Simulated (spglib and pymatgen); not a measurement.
GdInPt4: cubic, a = 7.6126 Å, b = 7.6126 Å, c = 7.6126 Å, α = 90.00°, β = 90.00°, γ = 90.00°.

Task: Give the spacings of the planes (-2 -1 3) and (-1 2 3) and the angle between them.

Result: d(-2 -1 3) = 2.035 Å, d(-1 2 3) = 2.035 Å, angle between normals 50.0°; both lie in the zone [-9 3 -5].

Task: Give the spacings of the planes (2 3 -2) and (3 2 -2) and the angle between them.

Result: d(2 3 -2) = 1.846 Å, d(3 2 -2) = 1.846 Å, angle between normals 19.7°; both lie in the zone [-2 -2 -5].

Task: Compute d for (0 2 -1) and (3 1 -1) and their interplanar angle.

Result: d(0 2 -1) = 3.404 Å, d(3 1 -1) = 2.295 Å, angle between normals 66.1°; both lie in the zone [-1 -3 -6].

Coordinates from mp-1072097 of the Materials Project (computed, not measured). (spglib and pymatgen; tolerance 0.01 Å.)
